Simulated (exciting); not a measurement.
# Electron–core-hole interaction in the Mg K spectrum of BaMg2N2, part 2 of 2

Wanted: the near-edge spectrum and the bound core excitons at the Mg K edge of BaMg2N2.

exciting sodium; X-ray absorption, core-level Bethe-Salpeter equation, exchange and statically screened direct term, Tamm-Dancoff, all-electron LAPW+lo LDA.

So far. Step 5 (Independent particles): Maxima (height): 7.9 eV (0.67), 11.6 eV (0.78), 12.9 eV (0.93), 19.0 eV (0.86) and 21.2 eV (0.91); 2 lower ones aren't listed. Against the singlet run the r.m.s. difference is 51 %. Moving the earlier curve by +5.6 eV leaves 29 %. The highest maximum lies at 12.9 eV (0.93), against 6.2 eV (1.00). Step 6 (Exchange alone): Maxima (height): 7.9 eV (0.67), 11.6 eV (0.78), 12.9 eV (0.93), 19.0 eV (0.86) and 21.2 eV (0.91); 2 lower ones aren't listed.

## 8. Another input

In this try the input is made faulty on purpose, to show what that does.

The input, input.xml:

```
<input>
  <title>BaMg2N2</title>
  <structure speciespath="." autormt="false" epslat="1.0e-5">
    <crystal>
      <basevect>7.0436364904 0.0000000000 0.0000000000</basevect>
      <basevect>-3.5218182451 6.0999681356 0.0000000000</basevect>
      <basevect>0.0000000000 0.0000000000 12.7663963216</basevect>
    </crystal>
    <species speciesfile="Ba.xml" rmt="2.464">
      <atom coord="0.0000000000 0.0000000000 0.5000000000"/>
    </species>
    <species speciesfile="Mg.xml" rmt="2.240">
      <atom coord="0.3333333333 0.6666666667 0.8773640000"/>
      <atom coord="0.6666666667 0.3333333333 0.1226360000"/>
    </species>
    <species speciesfile="N.xml" rmt="1.825">
      <atom coord="0.3333333333 0.6666666667 0.2056080000"/>
      <atom coord="0.6666666667 0.3333333333 0.7943920000"/>
    </species>
  </structure>
  <groundstate do="skip" xctype="LDA_PW" ngridk="5 5 2" rgkmax="7" gmaxvr="14" nempty="8" swidth="0.001" maxscl="100" epsengy="1e-5"/>
  <xs xstype="BSE" ngridk="3 3 1" ngridq="3 3 1" vkloff="0 0 0" rgkmax="7" nempty="45" gqmax="3" lmaxapwwf="5" lmaxemat="2" broad="0.01654" tevout="true">
    <energywindow intv="45.426 47.043" points="440"/>
    <screening screentype="full" nempty="68"/>
    <BSE xas="true" xasspecies="2" xasatom="1" xasedge="K" bsetype="singlet" nstlxas="1 41"/>
    <qpointset>
      <qpoint>0 0 0</qpoint>
    </qpointset>
    <plan>
      <doonly task="xsgeneigvec"/>
      <doonly task="writepmatxs"/>
      <doonly task="scrgeneigvec"/>
      <doonly task="scrwritepmat"/>
      <doonly task="screen"/>
      <doonly task="scrcoulint"/>
      <doonly task="exccoulint"/>
    </plan>
  </xs>
</input>
```

The input, input.xml for the last start (plan only):

```
  <plan>
    <doonly task="bse"/>
  </plan>
```

Command:

```bash
$ OMP_NUM_THREADS=1 mpirun -n 4 exciting
$ OMP_NUM_THREADS=4 exciting
```

Numbers of over 12 decimals in the logs are rounded to 6 here.

Log:

```text
| EXCITING SODIUM started for task xsgeneigvec ( 301)                          =
One-shot GS runs for BSE calculations
One-shot GS runs for k+qmt/2 grids
Info(xsgeneigvec): Generating eigenvectors for Q-point      1
Info(xsgeneigvec): Generation of eigenvectors finished
| EXCITING SODIUM started for task writepmatxs ( 320)                          =
Info(writepmatxs): Momentum matrix elements finished
| EXCITING SODIUM started for task scrgeneigvec ( 401)                         =
One-shot GS runs for BSE calculations
One-shot GS runs for k+qmt/2 grids
[...]
Info(setup_bse_block): Setting up RR part of hamiltonian
Info(setup_bse_block): Singlet spin state
Info(bse): Diagonalizing RR Hamiltonian (TDA)
Info(bse): Invoking Lapack routine ZHEEVR
       738 eigen solutions found in the interval:
         i1=       1 i2=     738
Info(bse): Writing excition energies and oscillator strengths to text file.
Info(makespectrum_dist): Making spectrum using formula for coupling with time reversed AR basis.
Info(makespectrum_dist): Using formalism for vanishing momentum transfer.
Info(writederived): Writing quantities derived from the macroscopic dielectric function.
Info(bselauncher): Spectrum finished for iqmt=  1
Info(bselauncher): All done for BSE type singlet
```

Elapsed: 6.6 min, on 4 MPI ranks of Intel Xeon at 2.50GHz (Skylake/Cascade Lake), shared host.

The input has a fault: a coarse mesh through the zone centre samples only symmetric points. In all it changes the k mesh from 4×4×2 to 3×3×1 and mesh offset from shifted to 0 0 0. The spectrum differs from the singlet run by 18 % r.m.s. The highest maximum lies at 4.2 eV (1.05), against 6.2 eV (1.00). The first bright state moves from -0.38 to -0.26 eV. The lowest bare transition of this run lies at 0.26 eV, against 0.06. A coarse mesh samples few band energies, and it inflates the long-range part of the attraction. Symmetric points repeat the same band energies.

| E (eV) | first run | this run |
| --- | --- | --- |
| -3.0 | 0.03 | 0.02 |
| -2.0 | 0.04 | 0.04 |
| -1.0 | 0.08 | 0.08 |
| 0.0 | 0.21 | 0.24 |
| 1.0 | 0.27 | 0.16 |
| 2.0 | 0.66 | 0.43 |
| 3.0 | 0.67 | 0.84 |
| 4.0 | 0.82 | 0.99 |
| 5.0 | 0.85 | 0.87 |
| 6.0 | 0.99 | 0.91 |
| 7.0 | 0.92 | 0.77 |
| 8.0 | 0.77 | 0.79 |
| 9.0 | 0.79 | 0.66 |
| 10.0 | 0.81 | 0.89 |
| 11.0 | 0.79 | 0.90 |
| 12.0 | 0.84 | 0.91 |
| 13.0 | 0.66 | 0.63 |
| 14.0 | 0.57 | 0.54 |
| 15.0 | 0.47 | 0.29 |
| 16.0 | 0.49 | 0.56 |
| 17.0 | 0.49 | 0.51 |
| 18.0 | 0.57 | 0.62 |
| 19.0 | 0.43 | 0.43 |
| 20.0 | 0.45 | 0.34 |
| 21.0 | 0.38 | 0.64 |

## 9. From independent particles to the full kernel

| level | curve passes 0.15 (eV) | highest maximum (eV) | its height |
| --- | --- | --- | --- |
| IP | 2.5 | 12.9 | 0.93 |
| RPA | 2.5 | 12.9 | 0.93 |
| singlet | -0.5 | 6.2 | 1.00 |

| E (eV) | IP | RPA | singlet |
| --- | --- | --- | --- |
| -3.0 | 0.01 | 0.01 | 0.03 |
| -2.0 | 0.01 | 0.01 | 0.04 |
| -1.0 | 0.02 | 0.02 | 0.08 |
| 0.0 | 0.05 | 0.05 | 0.21 |
| 1.0 | 0.08 | 0.08 | 0.27 |
| 2.0 | 0.11 | 0.11 | 0.66 |
| 3.0 | 0.22 | 0.22 | 0.67 |
| 4.0 | 0.28 | 0.28 | 0.82 |
| 5.0 | 0.33 | 0.32 | 0.85 |
| 6.0 | 0.34 | 0.34 | 0.99 |
| 7.0 | 0.47 | 0.47 | 0.92 |
| 8.0 | 0.66 | 0.66 | 0.77 |
| 9.0 | 0.65 | 0.64 | 0.79 |
| 10.0 | 0.65 | 0.65 | 0.81 |
| 11.0 | 0.70 | 0.70 | 0.79 |
| 12.0 | 0.75 | 0.75 | 0.84 |
| 13.0 | 0.92 | 0.92 | 0.66 |
| 14.0 | 0.79 | 0.79 | 0.57 |
| 15.0 | 0.71 | 0.71 | 0.47 |
| 16.0 | 0.54 | 0.54 | 0.49 |
| 17.0 | 0.61 | 0.61 | 0.49 |
| 18.0 | 0.67 | 0.67 | 0.57 |
| 19.0 | 0.86 | 0.86 | 0.43 |
| 20.0 | 0.76 | 0.76 | 0.45 |
| 21.0 | 0.89 | 0.89 | 0.38 |

## 10. What came out

- absorber and edge: Mg K, atom 2
- surroundings: 4 N at 2.22 Å (tetrahedral, site symmetry 3m)
- first bright state: -0.38 eV from the Kohn–Sham onset, on this mesh
- highest maximum: 6.2 eV
- cost of the BSE run: 28 min on 4 MPI ranks of Intel Xeon at 2.50GHz (Skylake/Cascade Lake), shared host; the last task ran on as many threads

Is a core exciton bound? Undecided on this mesh: the first bright state (over 5 % of the brightest) lies at -0.38 eV from the Kohn–Sham onset and at -0.44 eV from the lowest bare transition of its own mesh. Exchange alone changes the independent-particle spectrum by 0.3 % r.m.s. Binding energies aren't converged on 32 k points, and fine structure above the first lines is partly noise of the mesh. Exchange and the short-range direct term aren't converged in the kernel cutoff. The zero comes from the unshifted 5×5×2 ground-state mesh; it is exact only where the band minimum lies on that mesh. The Kohn–Sham onset, 1248 eV, is no photon energy (tabulated edge of the element: 1303 eV): the scale needs a rigid shift. Bands and screening come from semilocal DFT, whose small gap overscreens. Vibrations and energy-dependent lifetimes are left out. The structure is a Materials Project entry, computed there, and may be a hypothetical form.

[Banner, clock and machine lines of the logs are left out without a mark of their own.]

[Logs are printed without paths, hosts, clocks, repeated set-up lines and the standing remarks that a program may print on its own settings, such as how far it seeks lower states.]

[Hosts, paths, dates, database ids (printed as entryN), source tags and the programs' standing remarks are cut or masked in the printed files.]
